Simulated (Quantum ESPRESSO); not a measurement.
**Quantum ESPRESSO run on WC (P3m1, 2 atoms in the cell): self-consistent single point**

Computed with LDA (PZ), PSlibrary ultrasoft (LDA) pseudopotentials (plane waves; Quantum ESPRESSO 7.5).

Input:

```fortran
&control
    calculation = 'scf',
    prefix = 'wc',
    outdir = './work',
    pseudo_dir = './',
    tprnfor = .true.,
    tstress = .true.,
/
&system
    ibrav = 4,
    celldm(1) = 5.5265989800,
    celldm(3) = 0.975944939083,
    nat = 2,
    ntyp = 2,
    ecutwfc = 55,
    ecutrho = 495,
    occupations = 'smearing',
    smearing = 'gaussian',
    degauss = 0.0073499,
/
&electrons
    conv_thr = 1.0e-11,
    mixing_beta = 0.3,
/
ATOMIC_SPECIES
W    183.8400  W.pz-spn-rrkjus_psl.1.0.0.UPF
C     12.0110  C.pz-n-rrkjus_psl.1.0.0.UPF
ATOMIC_POSITIONS crystal
W     0.0000000000    0.0000000000    0.0175180000
C     0.3333333333    0.6666666667    0.5000000000
K_POINTS automatic
8 8 7  0 0 0
```

Output, abridged:

```
     G-vector sticks info
     --------------------
     sticks:   dense  smooth     PW     G-vecs:    dense   smooth      PW
     Sum        1039     463    151                26505     7807    1377

     bravais-lattice index     =            4
     lattice parameter (alat)  =       5.5266  a.u.
     unit-cell volume          =     142.6691 (a.u.)^3
     number of atoms/cell      =            2
     number of atomic types    =            2
     number of electrons       =        18.00
     number of Kohn-Sham states=           13
     kinetic-energy cutoff     =      55.0000  Ry
     charge density cutoff     =     495.0000  Ry
     scf convergence threshold =      1.0E-11
     mixing beta               =       0.3000
     number of iterations used =            8  plain     mixing
     Exchange-correlation= LDA
                           (   1   1   0   0   0   0   0)

     crystal axes: (cart. coord. in units of alat)
               a(1) = (   1.000000   0.000000   0.000000 )
               a(2) = (  -0.500000   0.866025   0.000000 )
               a(3) = (   0.000000   0.000000   0.975945 )

     reciprocal axes: (cart. coord. in units 2 pi/alat)
               b(1) = (  1.000000  0.577350 -0.000000 )
               b(2) = (  0.000000  1.154701  0.000000 )
               b(3) = (  0.000000 -0.000000  1.024648 )

     ./W.pz-spn-rrkjus_psl.1.0.0.UPF
     Pseudo is Ultrasoft + core correction, Zval = 14.0
     Using radial grid of 1273 points,  6 beta functions with:
     Q(r) pseudized with 0 coefficients

     ./C.pz-n-rrkjus_psl.1.0.0.UPF
     Pseudo is Ultrasoft + core correction, Zval =  4.0
     Using radial grid of 1073 points,  4 beta functions with:
     Q(r) pseudized with 0 coefficients

     atomic species   valence    mass     pseudopotential
     W                14.00   183.84000     W ( 1.00)
     C                 4.00    12.01100     C ( 1.00)

      6 Sym. Ops. (no inversion) found

   Cartesian axes

     site n.     atom                  positions (alat units)
         1        W      tau(   1) = (   0.0000000   0.0000000   0.0170966  )
         2        C      tau(   2) = (  -0.0000000   0.5773503   0.4879725  )

     number of k points=    55  Gaussian smearing, width (Ry)=  0.0073
                       cart. coord. in units 2pi/alat
        k(    1) = (   0.0000000   0.0000000   0.0000000), wk =   0.0044643
        k(    2) = (   0.0000000   0.0000000   0.1463783), wk =   0.0089286
        k(    3) = (   0.0000000   0.0000000   0.2927566), wk =   0.0089286
   [... 52 lines left out ...]

     Dense  grid:    26505 G-vectors     FFT dimensions: (  40,  40,  40)

     Smooth grid:     7807 G-vectors     FFT dimensions: (  27,  27,  25)

     Initial potential from superposition of free atoms

     starting charge      17.9995, renormalised to      18.0000

     Self-consistent Calculation

     iteration #  1     ecut=    55.00 Ry     beta= 0.30
     Davidson diagonalization with overlap
     ethr =  1.00E-02,  avg # of iterations =  2.0

     total energy              =    -170.36033190 Ry
     estimated scf accuracy    <       0.45959696 Ry

     iteration #  2     ecut=    55.00 Ry     beta= 0.30
     Davidson diagonalization with overlap
     ethr =  2.55E-03,  avg # of iterations =  2.0

     total energy              =    -170.44839205 Ry
     estimated scf accuracy    <       0.00691605 Ry

     iteration #  3     ecut=    55.00 Ry     beta= 0.30
     Davidson diagonalization with overlap
     ethr =  3.84E-05,  avg # of iterations =  2.4

     total energy              =    -170.44887786 Ry
     estimated scf accuracy    <       0.00325417 Ry

   [... 8 blocks of this kind left out ...]

     iteration # 12     ecut=    55.00 Ry     beta= 0.30
     Davidson diagonalization with overlap
     ethr =  4.58E-12,  avg # of iterations =  2.0

     total energy              =    -170.44894909 Ry
     estimated scf accuracy    <          2.5E-10 Ry

     iteration # 13     ecut=    55.00 Ry     beta= 0.30
     Davidson diagonalization with overlap
     ethr =  1.41E-12,  avg # of iterations =  2.0

     End of self-consistent calculation

          k = 0.0000 0.0000 0.0000 (  1009 PWs)   bands (ev):

   -54.1866 -18.1594 -18.0439 -18.0439   5.6692  15.5987  16.5665  16.5665
    19.9542  22.9180  22.9180  25.3440  25.3440

          k = 0.0000 0.0000 0.1464 (   997 PWs)   bands (ev):

   -54.1796 -18.2959 -18.0319 -18.0319   6.1482  15.2842  16.7789  16.7789
    20.0009  21.6664  21.6664  25.8840  25.8840

   [... 53 blocks of this kind left out ...]

     the Fermi energy is    19.9846 ev

!    total energy              =    -170.44894909 Ry
     estimated scf accuracy    <          4.8E-12 Ry
     smearing contrib. (-TS)   =      -0.00008716 Ry
     internal energy E=F+TS    =    -170.44886193 Ry

     The total energy is F=E-TS. E is the sum of the following terms:
     one-electron contribution =     -12.23721064 Ry
     hartree contribution      =      17.42259316 Ry
     xc contribution           =     -44.44825196 Ry
     ewald contribution        =    -131.18599249 Ry

     convergence has been achieved in  13 iterations

     Forces acting on atoms (cartesian axes, Ry/au):

     atom    1 type  1   force =     0.00000000    0.00000000   -0.02394946
     atom    2 type  2   force =     0.00000000    0.00000000    0.02394946

     Total force =     0.033870     Total SCF correction =     0.000001

          total   stress  (Ry/bohr**3)                   (kbar)     P=     -180.41
  -0.00114155   0.00000000   0.00000000         -167.93        0.00        0.00
   0.00000000  -0.00114155  -0.00000000            0.00     -167.93       -0.00
   0.00000000  -0.00000000  -0.00139610            0.00       -0.00     -205.37

   JOB DONE.
```

The run converged in 13 iterations.

The starting cell has typed, rounded lattice constants, without a prior relaxation at this level. Its lattice was rescaled by up to half a per cent. One atom was moved a little off its site on purpose. Spin polarisation is off. With a pressure of about -18 GPa the cell is away from its equilibrium volume at this level.
